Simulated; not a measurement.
# Hot Si (diamond structure), 1000 atoms: gap against temperature

All values below come from PBE, support functions at accuracy medium on the grid of 420 eV (PAW).

Single frames of 1000 atoms drawn from molecular dynamics with an empirical interatomic potential, not with PBE, and scaled to the PBE lattice parameter; each solved once with support functions at the zone centre, smearing at the temperature, classical nuclei, no spin, no spin-orbit coupling. All 6 runs at hand. Second frames, liquids and frames without a resolved gap are not counted.

```csv
T (K),Kohn-Sham gap of the frame (eV),fit,residual
100,0.582,0.583,-0.001
200,0.549,0.554,-0.005
300,0.529,0.525,0.004
450,0.487,0.481,0.006
600,0.432,0.437,-0.005
```

Least squares on these 5 rows with a + b·T gives a = 0.6119, b = -0.0002913; the standard error (residuals over rows less coefficients) is 0.0060 eV. The slope is -0.29 meV/K.

### Question
One run of the series is withheld: T (K) 800. What does the fit predict for it, and what does the run give?

### Answer
The fit gives 0.379 eV; the run gives 0.399 eV. The fit is low by 0.020 eV, about 3 times its standard error. The row lies beyond the fitted range.
